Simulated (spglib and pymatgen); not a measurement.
```cif
data_Bi8Cs12
_chemical_formula_sum 'Cs12 Bi8'
_space_group_name_H-M_alt 'C2/c'
_space_group_IT_number 15
_space_group_name_Hall '-C 2yc'
_cell_length_a 10.12226
_cell_length_b 10.52382
_cell_length_c 10.32688
_cell_angle_alpha 90.000
_cell_angle_beta 104.632
_cell_angle_gamma 90.000
loop_
_atom_site_label
_atom_site_type_symbol
_atom_site_symmetry_multiplicity
_atom_site_Wyckoff_symbol
_atom_site_fract_x
_atom_site_fract_y
_atom_site_fract_z
_atom_site_occupancy
Cs1 Cs 4 e 0.00000 0.15834 0.75000 1
Cs2 Cs 8 f 0.29000 0.04861 0.51687 1
Bi1 Bi 8 f 0.09654 0.21476 0.16325 1
```

Q: Describe the stacking of atomic layers parallel to (010) and the surface mesh of an ideal cut.

A: Surface mesh 10.122 Å × 10.327 Å, angle 104.6°, area 101.14 Å². The stacking repeats (up to a lateral shift) every 5.262 Å. Layers (atoms within 0.1 Å grouped), per mesh:

```csv
layer,height (Å),atoms,gap to next (Å)
1,0.00,Cs,0.59
2,0.59,Bi2,0.74
3,1.34,Bi2,0.59
4,1.93,Cs,1.15
5,3.08,Cs2,1.02
6,4.11,Cs2,1.15
```

The structure is the DFT-relaxed one (GGA, GGA+U or r2SCAN) of Materials Project entry mp-574498. Analysis: spglib and pymatgen, 0.01 Å.
